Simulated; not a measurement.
C2H5NO, SMILES `[H]/N=C/CO` (N–C–C–O torsion 0°, C–C–O–H torsion 0°) (charge 0, multiplicity 1).

Cartesian coordinates (Å):
SMILES: [H]/N=C/CO
```xyz
9

N      0.6750     1.2827    -0.3692
C      0.6534     0.0240    -0.4870
C     -0.5263    -0.7402     0.0340
O     -1.4944     0.0917     0.6113
H      1.5167     1.7046    -0.7541
H      1.4492    -0.5668    -0.9523
H     -0.9583    -1.3168    -0.7968
H     -0.1642    -1.4769     0.7659
H     -1.1509     0.9976     0.5296
```
Charge 0, spin multiplicity 1.

Frozen-core energies in 6-31g from the program at a geometry from B3LYP-D3(BJ)/def2-TZVP; the HF reference has <S^2> = 0.00 and the T1 diagnostic is 0.011.

```json
[
 {"level": "HF", "energy (Ha)": "-207.82649", "difference from CCSDT(Q) (mHa)": "452.84"},
 {"level": "MP2", "energy (Ha)": "-208.23657", "difference from CCSDT(Q) (mHa)": "42.75"},
 {"level": "CCSD", "energy (Ha)": "-208.26658", "difference from CCSDT(Q) (mHa)": "12.75"},
 {"level": "CCSD(T)", "energy (Ha)": "-208.27741", "difference from CCSDT(Q) (mHa)": "1.91"},
 {"level": "CCSDT", "energy (Ha)": "-208.27797", "difference from CCSDT(Q) (mHa)": "1.35"},
 {"level": "CCSDT(Q)", "energy (Ha)": "-208.27933", "difference from CCSDT(Q) (mHa)": "0.00"}
]
```
